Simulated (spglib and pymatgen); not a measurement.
Space group P4₂/mnm (No. 136); a = b = 7.0472 Å, c = 3.5544 Å, α = β = γ = 90.00°

```json
[
 {"atom": "Ho", "site": "2b", "symmetry": "m.mm", "x": "0.0000", "y": "0.0000", "z": "0.5000"},
 {"atom": "Ni", "site": "8i", "symmetry": "m..", "x": "0.0841", "y": "0.3360", "z": "0.0000"},
 {"atom": "P", "site": "4g", "symmetry": "m.2m", "x": "0.2795", "y": "0.2795", "z": "0.5000"}
]
```

The cell is strained by +2 % along [010]; perpendicular directions and fractional coordinates are kept.

Task: Give the symmetry of the changed crystal and its independent sites.

Result: Orthorhombic, point group mmm (order 8, from 16), Pearson symbol oP14. Geometry alone; nothing is said of energy. Sites in one of the equivalent settings:

Space group Pnnm (No. 58); a = 7.0472 Å, b = 7.1881 Å, c = 3.5544 Å, α = β = γ = 90.00°

```
atom  site  symmetry       x       y       z
----  ----  --------  ------  ------  ------
Ho      2b     ..2/m  0.0000  0.0000  0.5000
Ni      4g       ..m  0.0841  0.3360  0.0000
Ni      4g       ..m  0.3360  0.0841  0.0000
P       4g       ..m  0.2795  0.2795  0.5000
```

Coordinates from mp-1104221 of the Materials Project (computed, not measured). Worked out with spglib and pymatgen to 0.01 Å.
